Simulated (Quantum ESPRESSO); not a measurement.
Ba2CdMoO6, space group Fm-3m (No. 225):

```xyz
10
Lattice="0.0000 4.2374 4.2374 4.2374 0.0000 4.2374 4.2374 4.2374 0.0000" Properties=species:S:1:pos:R:3 pbc="T T T"
Ba     2.1187     2.1187     2.1187
Ba     6.3561     6.3561     6.3561
Cd     4.2374     4.2374     4.2374
Mo     0.0000     0.0000     0.0000
O      1.9496     4.2374     4.2374
O      6.5252     4.2374     4.2374
O      4.2374     1.9496     4.2374
O      4.2374     6.5252     4.2374
O      4.2374     4.2374     1.9496
O      4.2374     4.2374     6.5252
```
The cell comes from the Materials Project (a computed structure). It is Ba2CdMoO6 in Fm-3m; whether this form has been observed was not checked. Stability against distortions was not tested. Forces on the atoms reach 0.47 eV/Å at this level. The run has no spin polarisation.

```csv
site,Wyckoff letter,site symmetry
Ba,c,-43m
Cd,b,m-3m
Mo,a,m-3m
O,e,4mm
```

Cores are frozen. Against all-electron runs on small test molecules, this scheme's |Vzz| missed by −2 to +6 % on O.

Q: Where does symmetry force the field gradient to vanish or to be axial, and what does PBE PAW (JTH datasets; density from pw.x of a modified build of Quantum ESPRESSO, gradients reconstructed from it by a script) give?

A: 
```tsv
site	by symmetry	Vzz (a.u.)	η_Q
Ba	vanishes (cubic site)	0	–
Cd	vanishes (cubic site)	0	–
Mo	vanishes (cubic site)	0	–
O	axial, η = 0 (an axis of order 3 or more)	0.287	0.00
```
